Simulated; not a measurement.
Variants of one calculation on HfC (P1, 4 atoms in the cell)

```
HfC
1.0
   -1.50188     1.50188     5.08464
    1.50188    -1.50188     5.08464
    1.50188     1.50188    -5.08464
Hf C
2 2
Cartesian
  0.00371  -0.00971   7.65102
 -0.01518   1.51616  -0.01680
 -0.00558  -0.00413   1.68115
  0.01706   1.50145   4.23013
```

Base run A: PBE, self-consistent single point.

Its settings: basis.ecutwfc = 420 eV; kpoints.mp_grid.grid = 9 9 12; hamiltonian.xc = pbe; hamiltonian.pseudopotentials = {kind: paw}, with the files named one by one; scf.occupations.method = gaussian; scf.occupations.width = 0.2 eV.

The starting cell was generated: these elements placed on a structure prototype, without a prior relaxation; it need not be a known phase or ordering of this composition. Its atoms were displaced at random. In the base run, with a pressure of about 34 GPa the cell is away from its equilibrium volume at this level. The program's pressure includes its estimate of the finite-basis (Pulay) stress.

ΔF is the free energy per atom less that of run A. A dash stands where there is no value to compare (another energy zero or no entropy term, no result, no spin, no clean gap, or a mesh too coarse for one). Total energies depend on the potentials, the functional and any Hubbard or dispersion term, so they are compared only between runs that share all of them.

Run A gave: pressure (GPa) 34.07; largest force (eV/Å) 0.915; k-points 487; valence electrons 60.

Runs:
- B: crystal.symmetry.detect: default → false
- C: scf.occupations.width: 0.2 eV → 0.15 eV
- D: 2 x 1 x 1 supercell, mesh divided and rounded up; kpoints.mp_grid.grid: 9 9 12 → 5 9 12
- E: scf.convergence.dr2_threshold: default (1e-07 eV) → 0.1 eV
- F: hamiltonian.dispersion: default → d3bjatm [PBE-D3BJ-ATM]
- G: scf.mixing.algorithm: default (the program chose MSR1) → broyden; scf.mixing.beta: default → 0.9
- H: scf.mixing.algorithm: default (the program chose MSR1) → broyden

### Question
What does run F change against A?

### Answer
The pressure goes from 34.07 to 29.40 GPa and the largest force stays at 0.915 eV/Å.

### Question
What does run C change against A?

### Answer
The free energy rises by 1.2 meV/atom, the pressure moves little (34.07 to 34.05 GPa) and the largest force moves little (0.915 to 0.918 eV/Å).

| run | ΔF (meV/atom) | pressure (GPa) | largest force (eV/Å) | k-points | valence electrons |
|---|---|---|---|---|---|
| A | 0.00 | 34.07 | 0.915 | 487 | 60 |
| B | 0.00 | 34.07 | 0.915 | 487 | 60 |
| C | 1.22 | 34.05 | 0.918 | 487 | 60 |
| D | 0.04 | 34.07 | 0.912 | 271 | 120 |
| E | 0.00 | 34.07 | 0.915 | 487 | 60 |
| F | – | 29.40 | 0.915 | 487 | 60 |
| G | 0.00 | 34.07 | 0.915 | 487 | 60 |
| H | 0.00 | 34.07 | 0.915 | 487 | 60 |

Keys are those of the program.
